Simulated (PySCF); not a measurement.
Gas-phase reaction: Si + C₂H₄ + (CH₃)₂SiH₂ ⇌ 2 (CH₃)₂Si

Method: PySCF energies (xtb for GFN2) plus ideal-gas RRHO corrections (1 bar). † marks an energy on the PBE0/def2-TZVP geometry and frequencies; other levels use their own. MP2 and CCSD(T) freeze the core. 6-31G* has spherical d functions here. Open shells (unrestricted): Si (multiplicity 3, electronic degeneracy 9); the rest are closed-shell singlets. GFN2 has no spin-polarisation term. Spin-orbit splitting is ignored; it lowers the true energy and changes the entropy of Si. No R ln 2 is added for the mirror-image form of (CH₃)₂Si. (CH₃)₂Si: computed as isolated molecules; such fragments, hydroxides, amides, oligomers or adducts are transient or little studied in the gas. MP2 isn't extrapolated to the basis-set limit; its ΔH°(298 K) is -86.4 kJ in def2-SVP and -113.7 kJ in def2-TZVPP. CCSD(T) isn't extrapolated to the basis-set limit; its ΔH°(298 K) is -86.5 kJ in def2-SVP and -114.1 kJ in def2-TZVPP. The harmonic model lacks anharmonicity and excited electronic states, which grow with temperature; levels with a mode under 35 cm⁻¹ are left out. Internal rotation in (CH₃)₂SiH₂, (CH₃)₂Si is treated as a harmonic vibration of one conformer, which makes the entropy rough.

```tsv
level	ΔE electronic, kJ	ΔH°(298 K), kJ	ΔS°(298 K), J/K	ΔG°(1200 K), kJ
BLYP/def2-TZVP†	-115	-113	-91	-11
CCSD(T)/def2-SVP†	-88	-86	-91	16
CCSD(T)/def2-TZVPP†	-116	-114	-91	-12
GFN2-xTB	-192	-181	-79	-85
HF/6-31G*	-10	-7	-79	82
MP2/def2-TZVPP†	-116	-114	-91	-12
PBE/def2-SVP	-137	-136	-90	-34
PBE0/def2-QZVP†	-131	-130	-91	-27
PBE0/def2-SVP†	-127	-125	-91	-23
LDA/def2-TZVP†	-196	-194	-91	-92
ωB97M-V/def2-TZVP†	-148	-146	-91	-44
```
ΔH° is lowest at LDA/def2-TZVP† and highest at HF/6-31G*. No reference value is set beside these.
